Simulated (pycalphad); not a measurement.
Phase fractions of Al-1.355Cu (wt.%)

Computed with pycalphad from the COST 507 light-alloy database (1999), at 1 atm. These are 1990s assessments: newer ones move some temperatures and phases. Phase fractions are per mole of atoms. Kinetics are ignored, which matters at the lower temperatures.

```
T (°C)  liquid    fcc  ALCU_THETA
------  ------  -----  ----------
677      1.000      -           -
652      0.352  0.648           -
627      0.005  0.995           -
602          -  1.000           -
402          -  1.000           -
377          -  0.998       0.002
352          -  0.994       0.006
327          -  0.991       0.009
302          -  0.989       0.011
277          -  0.987       0.013
252          -  0.986       0.014
227          -  0.985       0.015
202          -  0.984       0.016
177          -  0.983       0.017
152          -  0.983       0.017
127          -  0.983       0.017
```

Database names, with the compositions (at.%) that they take in these runs: ALCU_THETA: Al 67 Cu 33.
